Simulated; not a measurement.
The lowest singlet and triplet of AlF (SMILES [F][Al]); geometries from B3LYP-D3(BJ)/def2-TZVP, each state relaxed from the structure named, with no frequency check.
Singlet at the triplet's geometry (charge 0, multiplicity 1):
| atom | x (Å) | y (Å) | z (Å) |
|---|---|---|---|
| F | 0.0000 | 0.0000 | -0.9844 |
| Al | 0.0000 | 0.0000 | 0.6815 |

A positive gap puts the triplet lower; no zero-point energy. R- takes a restricted singlet. U- takes an unrestricted singlet (broken symmetry where lower, unprojected). The triplet is unrestricted in single-reference levels. Active spaces average the two states.

Cores are frozen in the correlated methods.

Programs: an electronic-structure code (Gaussian orbitals). Each number belongs to the level named beside it.

| level | gap E(singlet) − E(triplet), vertical, at the triplet's geometry (kcal/mol) |
|---|---|
| R-SVWN5/def2-TZVPP | -78.44 |
| R-BHLYP/def2-TZVPP | -76.74 |
| R-wB97X-V/def2-TZVPP | -77.37 |
| U-wB97X-V/def2-TZVPP | -77.37 |
| U-B2PLYP/def2-TZVPP | -76.96 |
| R-MP2/cc-pV(Q+d)Z | (withheld) |
| R-SCS-MP2/cc-pV(Q+d)Z | -74.94 |
| FIC-MRCISD+Q on SA-CASSCF(2,3)/cc-pV(T+d)Z | -75.61 |
| FIC-MRCISD+Q on SA-CASSCF(2,3)/cc-pV(Q+d)Z | -75.18 |

Complete the blanks.


- R-MP2/cc-pV(Q+d)Z, gap E(singlet) − E(triplet), vertical, at the triplet's geometry (kcal/mol): -70.86

The program is a first-principles code.
